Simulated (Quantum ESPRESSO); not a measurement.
## Input and output of a self-consistent single point for SnO (P4/nmm, 4 atoms in the cell) (Quantum ESPRESSO)

Method: PBE, PSlibrary PAW (PBE, semicore) pseudopotentials (plane waves; Quantum ESPRESSO).

Input as run:

```fortran
&CONTROL
   calculation = 'scf'
   prefix = 'scf'
   outdir = './work'
   pseudo_dir = './'
   tprnfor = .true.
   tstress = .true.
/
&SYSTEM
   ibrav = 6
   celldm(1) = 7.2068485215
   celldm(3) = 1.281409130241
   nat = 4
   ntyp = 2
   ecutwfc = 55
   ecutrho = 330
   occupations = 'smearing'
   smearing = 'fd'
   degauss = 0.000734986
/
&ELECTRONS
   conv_thr = 1.0e-11
   mixing_beta = 0.5
/
ATOMIC_SPECIES
Sn   118.7100  Sn.pbe-dn-kjpaw_psl.1.0.0.UPF
O     15.9990  O.pbe-n-kjpaw_psl.0.1.UPF
ATOMIC_POSITIONS {angstrom}
Sn    0.0000000000    1.9068500000    1.1502320067
Sn    1.9068500000    0.0000000000    3.7366779933
O     1.9068500000    1.9068500000    0.0000000000
O     0.0000000000    0.0000000000    0.0000000000
K_POINTS {automatic}
5 5 4  0 0 0
```

Output, abridged:

```
     file Sn.pbe-dn-kjpaw_psl.1.0.0.UPF: wavefunction(s)  5S 5P 4D renormalized
     file O.pbe-n-kjpaw_psl.0.1.UPF: wavefunction(s)  2P renormalized
     G-vector sticks info
     --------------------
     sticks:   dense  smooth     PW     G-vecs:    dense   smooth      PW
     Sum        1361     901    261                48573    26391    4171

     bravais-lattice index     =            6
     lattice parameter (alat)  =       7.2068  a.u.
     unit-cell volume          =     479.6495 (a.u.)^3
     number of atoms/cell      =            4
     number of atomic types    =            2
     number of electrons       =        40.00
     number of Kohn-Sham states=           24
     kinetic-energy cutoff     =      55.0000  Ry
     charge density cutoff     =     330.0000  Ry
     scf convergence threshold =      1.0E-11
     mixing beta               =       0.5000
     number of iterations used =            8  plain     mixing
     Exchange-correlation= SLA  PW   PBX  PBC
                           (   1   4   3   4   0   0   0)

     crystal axes: (cart. coord. in units of alat)
               a(1) = (   1.000000   0.000000   0.000000 )
               a(2) = (   0.000000   1.000000   0.000000 )
               a(3) = (   0.000000   0.000000   1.281409 )

     reciprocal axes: (cart. coord. in units 2 pi/alat)
               b(1) = (  1.000000  0.000000  0.000000 )
               b(2) = (  0.000000  1.000000  0.000000 )
               b(3) = (  0.000000  0.000000  0.780391 )

     ./Sn.pbe-dn-kjpaw_psl.1.0.0.UPF
     Pseudo is Projector augmented-wave + core cor, Zval = 14.0
     Shape of augmentation charge: PSQ
     Using radial grid of 1243 points,  6 beta functions with:
     Q(r) pseudized with 0 coefficients

     ./O.pbe-n-kjpaw_psl.0.1.UPF
     Pseudo is Projector augmented-wave + core cor, Zval =  6.0
     Shape of augmentation charge: BESSEL
     Using radial grid of 1095 points,  4 beta functions with:
     Q(r) pseudized with 0 coefficients

     atomic species   valence    mass     pseudopotential
     Sn               14.00   118.71000     Sn( 1.00)
     O                 6.00    15.99900     O ( 1.00)

     16 Sym. Ops., with inversion, found ( 8 have fractional translation)

   Cartesian axes

     site n.     atom                  positions (alat units)
         1        Sn     tau(   1) = (   0.0000000   0.5000000   0.3016053  )
         2        Sn     tau(   2) = (   0.5000000   0.0000000   0.9798039  )
         3        O      tau(   3) = (   0.5000000   0.5000000   0.0000000  )
         4        O      tau(   4) = (   0.0000000   0.0000000   0.0000000  )

     number of k points=    18  Fermi-Dirac smearing, width (Ry)=  0.0007
                       cart. coord. in units 2pi/alat
        k(    1) = (   0.0000000   0.0000000   0.0000000), wk =   0.0200000
        k(    2) = (   0.0000000   0.0000000   0.1950977), wk =   0.0400000
        k(    3) = (   0.0000000   0.0000000  -0.3901954), wk =   0.0200000
   [... 15 lines left out ...]

     Dense  grid:    48573 G-vectors     FFT dimensions: (  48,  48,  54)

     Smooth grid:    26391 G-vectors     FFT dimensions: (  36,  36,  45)

     Initial potential from superposition of free atoms

     starting charge      39.9973, renormalised to      40.0000

     Self-consistent Calculation

     iteration #  1     ecut=    55.00 Ry     beta= 0.50
     Davidson diagonalization with overlap
     ethr =  1.00E-02,  avg # of iterations =  2.4

     total energy              =    -967.04200312 Ry
     estimated scf accuracy    <       1.11216687 Ry

     iteration #  2     ecut=    55.00 Ry     beta= 0.50
     Davidson diagonalization with overlap
     ethr =  2.78E-03,  avg # of iterations =  3.5

     total energy              =    -967.32690103 Ry
     estimated scf accuracy    <       1.01245590 Ry

     iteration #  3     ecut=    55.00 Ry     beta= 0.50
     Davidson diagonalization with overlap
     ethr =  2.53E-03,  avg # of iterations =  2.0

     total energy              =    -967.51260990 Ry
     estimated scf accuracy    <       0.01074054 Ry

   [... 9 blocks of this kind left out ...]

     iteration # 13     ecut=    55.00 Ry     beta= 0.50
     Davidson diagonalization with overlap
     ethr =  1.00E-13,  avg # of iterations =  2.0

     total energy              =    -967.51598323 Ry
     estimated scf accuracy    <          5.7E-11 Ry

     iteration # 14     ecut=    55.00 Ry     beta= 0.50
     Davidson diagonalization with overlap
     ethr =  1.00E-13,  avg # of iterations =  2.5

     End of self-consistent calculation

          k = 0.0000 0.0000 0.0000 (  3285 PWs)   bands (ev):

   -12.1680 -11.7384 -11.7377 -11.7377 -11.6977 -11.6873 -11.6439 -11.6406
   -11.6153 -11.6153 -10.3406  -7.7056   2.2038   3.2421   3.6159   3.6159
     6.4045   6.7030   6.7030   9.8630  11.9107  14.1282  14.5962  14.5962

          k = 0.0000 0.0000 0.1951 (  3298 PWs)   bands (ev):

   -12.1609 -11.7455 -11.7253 -11.7253 -11.6917 -11.6808 -11.6504 -11.6474
   -11.6293 -11.6293 -10.3241  -7.7059   1.2373   3.6672   3.6672   4.8213
     6.3721   6.6951   6.6951   9.2042  11.5265  13.4625  13.4625  14.0840

   [... 16 blocks of this kind left out ...]

     the Fermi energy is    10.1688 ev

!    total energy              =    -967.51598323 Ry
     estimated scf accuracy    <          6.1E-13 Ry
     smearing contrib. (-TS)   =      -0.00000000 Ry
     internal energy E=F+TS    =    -967.51598323 Ry

     The total energy is F=E-TS. E is the sum of the following terms:
     one-electron contribution =    -144.49553630 Ry
     hartree contribution      =     103.33731270 Ry
     xc contribution           =    -111.29957608 Ry
     ewald contribution        =    -234.11833083 Ry
     one-center paw contrib.   =    -580.93985272 Ry

     convergence has been achieved in  14 iterations

     Forces acting on atoms (cartesian axes, Ry/au):

     atom    1 type  1   force =     0.00000000    0.00000000    0.01803923
     atom    2 type  1   force =     0.00000000    0.00000000   -0.01803923
     atom    3 type  2   force =     0.00000000    0.00000000    0.00000000
     atom    4 type  2   force =     0.00000000    0.00000000    0.00000000

     Total force =     0.025511     Total SCF correction =     0.000002

          total   stress  (Ry/bohr**3)                   (kbar)     P=       28.98
   0.00022004   0.00000000   0.00000000           32.37        0.00        0.00
   0.00000000   0.00022004   0.00000000            0.00       32.37        0.00
   0.00000000   0.00000000   0.00015084            0.00        0.00       22.19

   JOB DONE.
```

The run converged in 14 iterations.

The starting cell comes from a database of computed structures (which also holds hypothetical and non-ambient phases and stackings), without a prior relaxation at this level.
